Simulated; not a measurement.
# Predicting one run from its neighbours: the energy against the cutoff, TiO₂ (Cmm2, 6 atoms in the cell)

```
CELL_PARAMETERS angstrom
      4.57623     0.00000     0.00000
      0.00000     4.57623     0.00000
      0.00000     0.00000     2.95112
ATOMIC_POSITIONS crystal
  Ti 0.00000 0.00000 0.01694
  Ti 0.50000 0.50000 0.50000
  O  0.30500 0.30500 0.00000
  O  0.80500 0.19500 0.50000
  O  0.19500 0.80500 0.50000
  O  0.69500 0.69500 0.00000
```

Method of the run: PBE, PAW files (plane waves).

Base settings: basis.ecutwfc = 420 eV; kpoints.mp_grid.grid = 5 5 7; hamiltonian.xc = pbe; hamiltonian.pseudopotentials = {kind: paw} (the program's default PAW files); scf.occupations.method = fermi_dirac; scf.occupations.width = 0.05 eV.

The last step of the ladder, which sets the zero, is basis.ecutwfc = 1010 eV.

The starting cell has typed, rounded lattice constants, without a prior relaxation at this level. Its lattice was rescaled by up to half a per cent. One atom was moved a little off its site on purpose.

An empirical form for the window shown: the miss falls exponentially with the largest wave vector, which goes as √cutoff: ln(ΔF) = a + b·√cutoff.

| basis.ecutwfc | √cutoff (√eV) | F less the last step's (meV/atom) | ln of it |
|---|---|---|---|
| 250 eV | 15.811 | 1058.17 | 6.964 |
| 295 eV | 17.176 | 280.84 | 5.638 |
| 335 eV | 18.303 | 73.67 | 4.300 |
| 380 eV | 19.494 | ? | ? |
| 420 eV | 20.494 | 3.63 | 1.289 |

Fit the line to the 4 rows given and predict the withheld one.

Means: x̄ = 17.946, ȳ = 4.5478. Σ(x − x̄)(y − ȳ) = -14.39 and Σ(x − x̄)² = 11.77, so b = -1.223 and a = ȳ − b·x̄ = 26.496; ΔF halves for each 0.57 in √cutoff. The largest residual of the fitted rows is 0.20. At x = 19.494 the line gives 2.655, that is 14.2 meV/atom. The run gave 13.85 meV/atom, a miss of 0.35 meV/atom (3 %). The table is a window of a longer ladder. The rows were chosen because the form fits them, the withheld one included, so this shows the method and is no test of the form.

Left out of this page: 11 runs of the series outside the window shown, repeating another row's setting, or not comparable.

Keys are those of the program.
